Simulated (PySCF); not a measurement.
Gas-phase reaction: SeF₆ + SiF₄ = SiSe + 5 F₂

Energies from PySCF (xtb for GFN2), thermal terms from the rigid-rotor harmonic-oscillator model, ideal gas at 1 bar. † marks an energy on the PBE0/def2-TZVP geometry and frequencies; other levels use their own. MP2 freezes the core. All species are closed-shell singlets. B3LYP is the form with VWN-RPA correlation. Se: all electrons, no relativistic terms. MP2 isn't extrapolated to the basis-set limit.

```csv
level,"ΔH°(298 K), kJ"
B3LYP/def2-TZVP†,2808
GFN2-xTB,?
M06-2X/def2-TZVP†,3024
MP2/def2-TZVPP†,?
ωB97X-V/def2-TZVP†,2923
```

**Question.** What belongs in the gaps?

**Answer.** 
- GFN2-xTB, ΔH°(298 K), kJ: 2395
- MP2/def2-TZVPP†, ΔH°(298 K), kJ: 3060
